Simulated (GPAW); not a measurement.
# S/Ni(100): work function by functional and basis

Aim: the work function of both faces of S/Ni(100), and its spread over functionals and bases.

Program: GPAW 26.7.0. Level of theory: GPAW, PAW setups; slab in vacuum, relaxation, in the first sound run; inputs show where later runs differ. Results are calculated unless marked as measured.

**1. Starting point**

The cell holds 5 atoms: 4 Ni and 1 S. Its edges and angles: a = 2.489 Å, b = 2.489 Å, c = 20.918 Å, α = 90.0°, β = 90.0°, γ = 90.0°. Vacuum lies along c.

**2. Relaxation**

The atoms are relaxed first, since the surface dipole, and with it the work function, follows the positions of the outer layers. The lowest 2 atoms are held at bulk positions and keep their forces.

Input file run.py:

```python
import json
import numpy as np
from ase import Atoms
from ase.constraints import FixAtoms
from ase.optimize import BFGS
from gpaw import GPAW, PW

slab = Atoms(
    ['Ni', 'Ni', 'Ni', 'Ni', 'S'],
    positions=[
        [1.24451, 1.24451, 7.00000],
        [0.00000, 0.00000, 8.76000],
        [1.24451, 1.24451, 10.52000],
        [0.00000, 0.00000, 12.28000],
        [1.24451, 1.24451, 13.91830]],
    cell=[[2.48902, 0.0, 0.0], [0.0, 2.48902, 0.0], [0.0, 0.0, 20.9183]],
    pbc=[True, True, False],
    magmoms=[0.7, 0.7, 0.7, 0.7, 0.0])

slab.calc = GPAW(mode=PW(400), xc='PBE', kpts={'size': (13, 13, 1), 'gamma': True},
                 occupations={'name': 'fermi-dirac', 'width': 0.1}, nbands='160%',
                 convergence={'density': 1e-05}, maxiter=200,
                 poissonsolver={'dipolelayer': 'xy'},
                 symmetry={'tolerance': 1e-3, 'extra_ids': [1, 1, 0, 0, 0]}, txt='slab.txt')
result = {}
slab.set_constraint(FixAtoms([0, 1]))
path = []
opt = BFGS(slab, maxstep=0.2)
opt.attach(lambda: path.append((slab.get_potential_energy(), slab.positions.tolist(), slab.get_forces().tolist())))
result['relaxed'] = bool(opt.run(fmax=0.03, steps=40))
result['path'] = path
energy = slab.get_potential_energy()
fermi = slab.calc.get_fermi_level()
v = slab.calc.get_electrostatic_potential().mean((0, 1)) - fermi
n = slab.calc.get_pseudo_density().mean((0, 1))
L = slab.cell[2, 2]
z = np.arange(len(v)) * L / len(v)
low, high = slab.positions[:, 2].min(), slab.positions[:, 2].max()
below, above = np.interp([low - 4.8, high + 4.8], z, v)
slopes = [np.interp(x, z, np.gradient(v, z)) for x in (low - 4.8, high + 4.8)]
eps = np.array([[slab.calc.get_eigenvalues(k, s) for k in range(len(slab.calc.get_ibz_k_points()))]
                for s in range(slab.calc.get_number_of_spins())]) - fermi
top, bottom = eps[eps < 0].max(), eps[eps > 0].min()
dipole = slab.get_dipole_moment()[2]
print(f'energy {energy:.4f} eV, Fermi level {fermi:.4f} eV, dipole {dipole:.5f} e A')
print(f'potential 4.8 A off the faces, from the Fermi level: lower {below:.4f} eV, upper {above:.4f} eV')
print(f'slope of the potential there: lower {slopes[0]:.5f}, upper {slopes[1]:.5f} eV/A')
print(f'nearest levels on the mesh: {top:.4f} and {bottom:.4f} eV')
print('magnetic moment', round(slab.get_magnetic_moment(), 3))
result.update(energy=energy, fermi=fermi, dipole=dipole, below=below, above=above, slopes=slopes, edges=[top, bottom],
              z=z.tolist(), v=v.tolist(), n=n.tolist(), positions=slab.positions.tolist(),
              forces=slab.get_forces(apply_constraint=False).tolist(), moments=slab.get_magnetic_moments().tolist())
json.dump(result, open('result.json', 'w'))
```

Started as:

```console
$ OMP_NUM_THREADS=1 OPENBLAS_NUM_THREADS=1 python run.py
```

Log:

```text
Step          Energy          fmax
BFGS:    0      -31.616762        0.382675
BFGS:    1      -31.620248        0.325635
BFGS:    2      -31.627923        0.084615
BFGS:    3      -31.628225        0.088390
BFGS:    4      -31.629323        0.131649
BFGS:    5      -31.630829        0.140559
BFGS:    6      -31.632437        0.092452
BFGS:    7      -31.633408        0.075731
BFGS:    8      -31.633734        0.061026
BFGS:    9      -31.633877        0.048062
BFGS:   10      -31.634045        0.043616
BFGS:   11      -31.634177        0.024563
energy -31.5190 eV, Fermi level 1.4772 eV, dipole 0.01839 e A
potential 4.8 A off the faces, from the Fermi level: lower 4.9614 eV, upper 4.4252 eV
slope of the potential there: lower -0.00044, upper 0.00012 eV/A
nearest levels on the mesh: -0.0017 and 0.0004 eV
magnetic moment 2.207
```

Elapsed: 60 min, on 1 thread of Arm Neoverse V1, shared host; peak memory 0.31 GiB.

Relaxation path:

```csv
step,energy less that of the first step (eV),largest force (eV/Å)
1,0.0000,0.3827
2,-0.0036,0.3256
3,-0.0121,0.0846
4,-0.0125,0.0884
5,-0.0138,0.1316
6,-0.0154,0.1406
7,-0.0168,0.0925
8,-0.0175,0.0757
9,-0.0176,0.0610
10,-0.0176,0.0481
11,-0.0176,0.0436
12,-0.0175,0.0246
```

The atoms that moved most (Å):

```csv
atom,dx,dy,dz,length
Ni4,0.000,0.000,0.090,0.090
S5,0.000,0.000,0.074,0.074
Ni3,0.000,0.000,0.012,0.012
```

The relaxed structure:

```cif
data_structure
_symmetry_space_group_name_H-M 'P 1'
_symmetry_Int_Tables_number 1
_cell_length_a 2.4890
_cell_length_b 2.4890
_cell_length_c 20.9183
_cell_angle_alpha 90.000
_cell_angle_beta 90.000
_cell_angle_gamma 90.000
_cell_volume 129.59
loop_
_atom_site_label
_atom_site_type_symbol
_atom_site_fract_x
_atom_site_fract_y
_atom_site_fract_z
_atom_site_occupancy
Ni1 Ni 0.50000 0.50000 0.33464 1
Ni2 Ni 0.00000 0.00000 0.41877 1
Ni3 Ni 0.50000 0.50000 0.50348 1
Ni4 Ni 0.00000 0.00000 0.59136 1
S5 S 0.50000 0.50000 0.66893 1
```

Numbers from this step:

```
dipole along the normal                    : 0.01839 e·Å
levels nearest the Fermi level on the mesh : -0.001736, 3.71e-4 eV from the Fermi level
upper work function                        : 4.425 eV
lower work function                        : 4.961 eV
site moments                               : 0.7855, 0.6929, 0.6481, 0.1748, 0.01595 μB
sum of the site moments                    : 2.317 μB
```

The electrostatic potential energy of an electron (without an applied field's), less the Fermi level, planar mean oscillates, so the rows of the table below give means over windows of 1.71 Å about each position, cut where the curve ends. Its maxima inside the range that stand out by 2 % of the span (Å: eV): 7.9: -2.12, 9.6: -2.12, 11.4: -1.50, 13.1: -5.45. Its minima: 7.0: -15.6, 8.8: -15.9, 10.6: -15.8, 12.4: -16.4, 14.0: -29.6.

Electrostatic potential energy of an electron (without an applied field's), less the Fermi level, planar mean against z; means over each step:

```csv
z (Å),"electrostatic potential energy of an electron (without an applied field's), less the Fermi level, planar mean (eV)"
0.85,4.93
2.56,4.96
4.28,4.89
5.98,-0.577
7.70,-8.27
9.41,-8.29
11.12,-7.86
12.82,-11.2
14.54,-10.9
16.25,4.27
17.96,4.42
19.66,4.43
```

The pseudo valence density, planar mean oscillates, so the rows of the table below give means over windows of 1.71 Å about each position, cut where the curve ends. Its maxima inside the range that stand out by 2 % of the span (Å: e/Å³): 7.0: 3.30, 8.8: 3.35, 10.5: 3.23, 12.4: 3.36, 13.7: 0.622. Its minima: 7.9: 0.371, 9.6: 0.366, 11.5: 0.341, 13.2: 0.505.

The pseudo valence density, planar mean by z; means over each step:

```csv
z (Å),"pseudo valence density, planar mean (e/Å³)"
2.56,3.6e-5
4.28,0.00283
5.98,0.472
7.70,1.43
9.41,1.43
11.12,1.39
12.82,1.49
14.54,0.383
16.25,0.00903
17.96,4.3e-5
```

Site moment by atom:

```csv
atom,site moment (μB)
Ni1,0.786
Ni2,0.693
Ni3,0.648
Ni4,0.175
S5,0.016
```

The relaxation lowered the energy of the cell by 0.0175 eV (energies extrapolated to zero smearing; the optimiser's log prints free energies). The largest force left on a free atom is 0.025 eV/Å.

**3. Plane waves, PBE**

The work function is the vacuum plateau of the electrostatic potential less the Fermi level; a dipole layer lets the two faces have plateaus of their own.

This step: GPAW, PAW setups; slab in vacuum (GPAW 26.7.0).

run.py, as its differences from that of step 2:

```diff
@@ -3,4 +3,2 @@
 from ase import Atoms
-from ase.constraints import FixAtoms
-from ase.optimize import BFGS
 from gpaw import GPAW, PW
@@ -12,5 +10,5 @@
         [0.00000, 0.00000, 8.76000],
-        [1.24451, 1.24451, 10.52000],
-        [0.00000, 0.00000, 12.28000],
-        [1.24451, 1.24451, 13.91830]],
+        [1.24451, 1.24451, 10.53184],
+        [-0.00000, -0.00000, 12.37019],
+        [1.24451, 1.24451, 13.99278]],
     cell=[[2.48902, 0.0, 0.0], [0.0, 2.48902, 0.0], [0.0, 0.0, 20.9183]],
@@ -23,10 +21,4 @@
                  poissonsolver={'dipolelayer': 'xy'},
-                 symmetry={'tolerance': 1e-3, 'extra_ids': [1, 1, 0, 0, 0]}, txt='slab.txt')
+                 symmetry={'tolerance': 1e-3}, txt='slab.txt')
 result = {}
-slab.set_constraint(FixAtoms([0, 1]))
-path = []
-opt = BFGS(slab, maxstep=0.2)
-opt.attach(lambda: path.append((slab.get_potential_energy(), slab.positions.tolist(), slab.get_forces().tolist())))
-result['relaxed'] = bool(opt.run(fmax=0.03, steps=40))
-result['path'] = path
 energy = slab.get_potential_energy()
```

Log:

```text
energy -31.5190 eV, Fermi level 1.4773 eV, dipole 0.01840 e A
potential 4.8 A off the faces, from the Fermi level: lower 4.9615 eV, upper 4.4251 eV
slope of the potential there: lower -0.00044, upper 0.00012 eV/A
nearest levels on the mesh: -0.0018 and 0.0003 eV
magnetic moment 2.207
```

Run time: 6.1 min. Hardware: 1 thread; peak memory 0.3 GiB.

Numbers from this step:

```yaml
dipole_along_the_normal: 0.01840 e·Å
levels_nearest_the_fermi_level_on_the_mesh: -0.001777, 3.42e-4 eV from the Fermi level
site_moments: 0.7856, 0.6929, 0.6481, 0.1748, 0.01596 μB
```

The electrostatic potential energy of an electron (without an applied field's), less the Fermi level, planar mean oscillates, so the rows of the table below give means over windows of 1.71 Å about each position, cut where the curve ends. Its maxima inside the range that stand out by 2 % of the span (Å: eV): 7.9: -2.12, 9.6: -2.12, 11.4: -1.50, 13.1: -5.45. Its minima: 7.0: -15.6, 8.8: -15.9, 10.6: -15.8, 12.4: -16.4, 14.0: -29.6.

Electrostatic potential energy of an electron (without an applied field's), less the Fermi level, planar mean against z; means over each step:

z (Å), electrostatic potential energy of an electron (without an applied field's), less the Fermi level, planar mean (eV) and a bar from the least value:
```
     0.85        4.9 ##############################
     2.56        5.0 ##############################
     4.28        4.9 ##############################
     5.98       -0.6 ####################
     7.70       -8.3 #####
     9.41       -8.3 #####
    11.12       -7.9 ######
    12.82      -11.2 
    14.54      -10.9 #
    16.25        4.3 #############################
    17.96        4.4 #############################
    19.66        4.4 #############################
```

The pseudo valence density, planar mean oscillates, so the rows of the table below give means over windows of 1.71 Å about each position, cut where the curve ends. Its maxima inside the range that stand out by 2 % of the span (Å: e/Å³): 7.0: 3.30, 8.8: 3.35, 10.5: 3.23, 12.4: 3.36, 13.7: 0.622. Its minima: 7.9: 0.371, 9.6: 0.366, 11.5: 0.341, 13.2: 0.505.

Pseudo valence density, planar mean against z; means over each step:

```csv
z (Å),"pseudo valence density, planar mean (e/Å³)"
2.56,3.6e-5
4.28,0.00283
5.98,0.472
7.70,1.43
9.41,1.43
11.12,1.39
12.82,1.49
14.54,0.383
16.25,0.00903
17.96,4.2e-5
```

Force by atom:

```csv
atom,x (eV/Å),y (eV/Å),z (eV/Å),size
Ni1,0.000,0.000,0.260,0.260
Ni2,0.000,0.000,-0.257,0.257
Ni3,0.000,0.000,-0.025,0.025
Ni4,0.000,0.000,0.013,0.013
S5,0.000,0.000,0.008,0.008
```

The potential is flat to 4.4e-4 eV/Å where it is read, so the vacuum is wide enough.

**4. Self-consistent run: xc = "vdW-DF2"**

The same geometry under vdW-DF2, to see how far the functional moves the levels against the vacuum (the van der Waals functionals take revPBE setups).

run.py, as its differences from that of step 3:

```diff
@@ -17,3 +17,3 @@
 
-slab.calc = GPAW(mode=PW(400), xc='PBE', kpts={'size': (13, 13, 1), 'gamma': True},
+slab.calc = GPAW(mode=PW(400), xc='vdW-DF2', kpts={'size': (13, 13, 1), 'gamma': True},
                  occupations={'name': 'fermi-dirac', 'width': 0.1}, nbands='160%',
```

Log:

```text
energy -272.9146 eV, Fermi level 1.2870 eV, dipole 0.01768 e A
potential 4.8 A off the faces, from the Fermi level: lower 5.3142 eV, upper 4.7993 eV
slope of the potential there: lower -0.00079, upper 0.00022 eV/A
nearest levels on the mesh: -0.0053 and 0.0019 eV
magnetic moment 2.018
```

Elapsed: 6.8 min, on 1 thread; peak memory 0.38 GiB.

This step gave:

| Item | Value |
| --- | --- |
| dipole along the normal | 0.01768 e·Å |
| levels nearest the Fermi level on the mesh | -0.005332, 0.001931 eV from the Fermi level |
| upper work function | 4.799 eV |
| lower work function | 5.314 eV |
| site moments | 0.7186, 0.6410, 0.5873, 0.1549, 0.01481 μB |
| sum of the site moments | 2.117 μB |

Table of electrostatic potential energy of an electron (without an applied field's), less the Fermi level, planar mean by z:

```csv
z (Å),"electrostatic potential energy of an electron (without an applied field's), less the Fermi level, planar mean (eV)"
0.0,5.06
0.5,5.31
1.0,5.31
1.5,5.31
2.0,5.31
2.5,5.31
3.0,5.31
3.5,5.31
4.0,5.29
4.5,5.22
5.0,5.01
5.5,4.31
6.0,1.96
6.5,-5.89
7.0,-15.5
7.5,-6.56
8.0,-2.75
8.5,-12.4
9.0,-12.8
9.5,-2.88
10.0,-6.01
10.5,-15.6
11.0,-7.24
11.5,-1.80
12.0,-9.91
12.5,-15.6
13.0,-6.34
13.5,-11.5
14.0,-29.3
14.5,-8.98
15.0,1.65
15.5,4.12
16.0,4.65
16.5,4.76
17.0,4.79
17.5,4.80
18.0,4.80
18.5,4.80
19.0,4.80
19.5,4.80
20.0,4.80
20.5,4.80
```

Pseudo valence density, planar mean against z:

```csv
z (Å),"pseudo valence density, planar mean (e/Å³)"
0.00,0
0.64,0
1.07,0
1.71,3.5e-6
2.13,9.2e-6
2.77,4.3e-5
3.42,2.1e-4
3.84,6.0e-4
4.48,0.00279
5.12,0.0128
5.55,0.0359
6.19,0.210
6.62,1.33
7.26,2.19
7.90,0.365
8.32,1.10
8.96,2.55
9.61,0.360
10.03,0.836
10.67,2.94
11.10,0.625
11.74,0.504
12.38,3.37
12.81,1.12
13.45,0.571
14.09,0.525
14.51,0.494
15.16,0.100
15.58,0.0269
16.22,0.00379
16.86,5.6e-4
17.29,1.6e-4
17.93,2.4e-5
18.57,4.2e-6
19.00,0
19.64,0
20.06,0
20.70,0
```

Site moment by atom:

```csv
atom,site moment (μB)
Ni1,0.719
Ni2,0.641
Ni3,0.587
Ni4,0.155
S5,0.015
```

Force by atom:

```csv
atom,x (eV/Å),y (eV/Å),z (eV/Å),size
Ni1,0.000,0.000,-0.502,0.502
Ni2,0.000,0.000,-0.231,0.231
Ni3,0.000,0.000,0.012,0.012
Ni4,0.000,0.000,-0.242,0.242
S5,0.000,0.000,0.963,0.963
```

The upper face's work function is 4.799 eV, against 4.425 eV in the first plane-wave PBE run at this geometry.

**5. OptPBE vdW: xc = "optPBE-vdW"**

The same geometry under optPBE-vdW, to see how far the functional moves the levels against the vacuum (the van der Waals functionals take revPBE setups).

run.py, as its differences from that of step 4:

```diff
@@ -17,3 +17,3 @@
 
-slab.calc = GPAW(mode=PW(400), xc='vdW-DF2', kpts={'size': (13, 13, 1), 'gamma': True},
+slab.calc = GPAW(mode=PW(400), xc='optPBE-vdW', kpts={'size': (13, 13, 1), 'gamma': True},
                  occupations={'name': 'fermi-dirac', 'width': 0.1}, nbands='160%',
```

Log:

```text
energy -77.7175 eV, Fermi level 1.3512 eV, dipole 0.01567 e A
potential 4.8 A off the faces, from the Fermi level: lower 5.1244 eV, upper 4.6678 eV
slope of the potential there: lower -0.00077, upper 0.00017 eV/A
nearest levels on the mesh: -0.0033 and 0.0015 eV
magnetic moment 2.1
```

The job ended after 8.3 min (1 thread; peak memory 0.38 GiB).

Numbers from this step:

- dipole along the normal: 0.01567 e·Å
- levels nearest the Fermi level on the mesh: -0.003344, 0.001515 eV from the Fermi level
- upper work function: 4.668 eV
- lower work function: 5.124 eV
- site moments: 0.7508, 0.6604, 0.6114, 0.1599, 0.01522 μB
- sum of the site moments: 2.198 μB

The upper face's work function is 4.668 eV, against 4.425 eV in the first plane-wave PBE run at this geometry.

**6. Self-consistent run: xc = "RPBE"**

The same geometry under RPBE, to see how far the functional moves the levels against the vacuum.

run.py, as its differences from that of step 5:

```diff
@@ -17,3 +17,3 @@
 
-slab.calc = GPAW(mode=PW(400), xc='optPBE-vdW', kpts={'size': (13, 13, 1), 'gamma': True},
+slab.calc = GPAW(mode=PW(400), xc='RPBE', kpts={'size': (13, 13, 1), 'gamma': True},
                  occupations={'name': 'fermi-dirac', 'width': 0.1}, nbands='160%',
```

Log:

```text
energy -29.2278 eV, Fermi level 1.6142 eV, dipole 0.01632 e A
potential 4.8 A off the faces, from the Fermi level: lower 4.7946 eV, upper 4.3188 eV
slope of the potential there: lower -0.00054, upper 0.00012 eV/A
nearest levels on the mesh: -0.0011 and 0.0026 eV
magnetic moment 2.238
```

Elapsed: 6.4 min, on 1 thread; peak memory 0.3 GiB.

Numbers from this step:

| Property | Result |
| --- | --- |
| dipole along the normal | 0.01632 e·Å |
| levels nearest the Fermi level on the mesh | -0.001085, 0.002595 eV from the Fermi level |
| upper work function | 4.319 eV |
| lower work function | 4.795 eV |
| site moments | 0.7928, 0.7017, 0.6613, 0.1865, 0.01747 μB |
| sum of the site moments | 2.360 μB |

Electrostatic potential energy of an electron (without an applied field's), less the Fermi level, planar mean against z:

z (Å), electrostatic potential energy of an electron (without an applied field's), less the Fermi level, planar mean (eV) and a bar from the least value:
```
      0.0        4.6 ##############################
      0.5        4.8 ##############################
      1.0        4.8 ##############################
      1.5        4.8 ##############################
      2.0        4.8 ##############################
      2.5        4.8 ##############################
      3.0        4.8 ##############################
      3.5        4.8 ##############################
      4.0        4.8 ##############################
      4.5        4.7 ##############################
      5.0        4.5 ##############################
      5.5        3.9 #############################
      6.0        1.7 ###########################
      6.5       -6.2 ####################
      7.0      -15.7 ############
      7.5       -6.6 ####################
      8.0       -2.8 #######################
      8.5      -12.6 ###############
      9.0      -13.0 ##############
      9.5       -2.9 #######################
     10.0       -6.1 ####################
     10.5      -15.8 ############
     11.0       -7.3 ###################
     11.5       -1.8 ########################
     12.0      -10.0 #################
     12.5      -15.7 ############
     13.0       -6.4 ####################
     13.5      -11.6 ################
     14.0      -29.5 
     14.5       -9.2 ##################
     15.0        1.4 ###########################
     15.5        3.7 #############################
     16.0        4.2 #############################
     16.5        4.3 ##############################
     17.0        4.3 ##############################
     17.5        4.3 ##############################
     18.0        4.3 ##############################
     18.5        4.3 ##############################
     19.0        4.3 ##############################
     19.5        4.3 ##############################
     20.0        4.3 ##############################
     20.5        4.3 ##############################
```

The upper face's work function is 4.319 eV, against 4.425 eV in the first plane-wave PBE run at this geometry.

**7. Self-consistent run: xc = "revPBE"**

The same geometry under revPBE, to see how far the functional moves the levels against the vacuum.

run.py, as its differences from that of step 6:

```diff
@@ -17,3 +17,3 @@
 
-slab.calc = GPAW(mode=PW(400), xc='RPBE', kpts={'size': (13, 13, 1), 'gamma': True},
+slab.calc = GPAW(mode=PW(400), xc='revPBE', kpts={'size': (13, 13, 1), 'gamma': True},
                  occupations={'name': 'fermi-dirac', 'width': 0.1}, nbands='160%',
```

Log:

```text
energy -29.6386 eV, Fermi level 1.5898 eV, dipole 0.01703 e A
potential 4.8 A off the faces, from the Fermi level: lower 4.8171 eV, upper 4.3206 eV
slope of the potential there: lower -0.00050, upper 0.00012 eV/A
nearest levels on the mesh: -0.0010 and 0.0016 eV
magnetic moment 2.23
```

The job ended after 6.3 min (1 thread; peak memory 0.3 GiB).

This step gave:

- dipole along the normal: 0.01703 e·Å
- levels nearest the Fermi level on the mesh: -0.001038, 0.001605 eV from the Fermi level
- upper work function: 4.321 eV
- lower work function: 4.817 eV
- site moments: 0.7908, 0.6993, 0.6578, 0.1834, 0.01709 μB
- sum of the site moments: 2.348 μB

Electrostatic potential energy of an electron (without an applied field's), less the Fermi level, planar mean against z:

```csv
z (Å),"electrostatic potential energy of an electron (without an applied field's), less the Fermi level, planar mean (eV)"
0.0,4.57
0.5,4.82
1.0,4.82
1.5,4.82
2.0,4.82
2.5,4.82
3.0,4.82
3.5,4.81
4.0,4.80
4.5,4.75
5.0,4.58
5.5,3.95
6.0,1.69
6.5,-6.13
7.0,-15.7
7.5,-6.60
8.0,-2.73
8.5,-12.5
9.0,-13.0
9.5,-2.86
10.0,-6.03
10.5,-15.7
11.0,-7.28
11.5,-1.74
12.0,-9.94
12.5,-15.7
13.0,-6.36
13.5,-11.6
14.0,-29.4
14.5,-9.16
15.0,1.42
15.5,3.75
16.0,4.20
16.5,4.29
17.0,4.31
17.5,4.32
18.0,4.32
18.5,4.32
19.0,4.32
19.5,4.32
20.0,4.32
20.5,4.32
```

The upper face's work function is 4.321 eV, against 4.425 eV in the first plane-wave PBE run at this geometry.

[end of part 1 of 2]

[Logs are printed without paths, hosts, clocks, repeated set-up lines and the standing remarks that a program may print on its own settings, such as how far it seeks lower states.]

[Hosts, paths, dates, database ids (printed as entryN), source tags and the programs' standing remarks are cut or masked in the printed files.]
